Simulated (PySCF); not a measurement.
Computed IR spectrum (relative IR intensity) of a molecule C3H6BFO2. Geometry: B3LYP-D3(BJ)/def2-SVP. Other conformers were not sampled. These are PySCF with B3LYP-D3(BJ)/def2-SVP values and carry that method's errors. Frequencies are harmonic and unscaled.

ν (cm⁻¹): 303 (vw), 445 (w), 531 (s), 616 (w), 636 (m), 688 (m), 880 (w), 951 (vw), 980 (w), 1007 (s), 1039 (m), 1215 (m), 1277 (m), 1441 (vs), 1481 (m), 1488 (s), 3127 (vw), 3816 (m), 3840 (m) (against the strongest line: vs over 80 %, s over 45 %, m over 15 %, w over 4 %, vw less)

Question: Identify the compound among the candidates.
A. OB(O)C1(F)CC1
B. C=COB(O)CF
C. CB(F)OCC=O
D. CB(CF)OC=O

Answer: A, OB(O)C1(F)CC1
